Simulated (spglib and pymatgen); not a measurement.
A powder of AlGaNi6 is tetragonal.

Simulated powder pattern, Ag Kα, λ = 0.560885 Å (kinematic, ideal powder, no thermal factors, no anomalous dispersion; the 18 strongest lines at most, above 1 %, up to 2θ = 30°):

```json
[
 {"2θ (°)": "4.55", "I/Imax (%)": "3.8"},
 {"2θ (°)": "9.11", "I/Imax (%)": "1.2"},
 {"2θ (°)": "10.19", "I/Imax (%)": "2.8"},
 {"2θ (°)": "13.68", "I/Imax (%)": "1.8"},
 {"2θ (°)": "15.81", "I/Imax (%)": "100"},
 {"2θ (°)": "18.28", "I/Imax (%)": "33"},
 {"2θ (°)": "18.28", "I/Imax (%)": "16"},
 {"2θ (°)": "18.85", "I/Imax (%)": "1.0"},
 {"2θ (°)": "25.96", "I/Imax (%)": "31"}
]
```

Question: Index the lines and give the lattice centring and cell parameters.

Answer: Centring P, a = b = 3.5318 Å, c = 7.0608 Å, α = β = γ = 90.00°. Lines: 4.55° (001), 9.11° (100)+(002), 10.19° (101), 13.68° (111)+(003), 15.81° (112), 18.28° (200), 18.28° (004), 18.85° (201)+(113), 25.96° (204)+(220). The structure behind the pattern has space group P4/mmm (No. 123); the lines alone need not fix it.

The structure is the DFT-relaxed one (GGA, GGA+U or r2SCAN) of Materials Project entry mp-1228918. (spglib and pymatgen; tolerance 0.01 Å.)
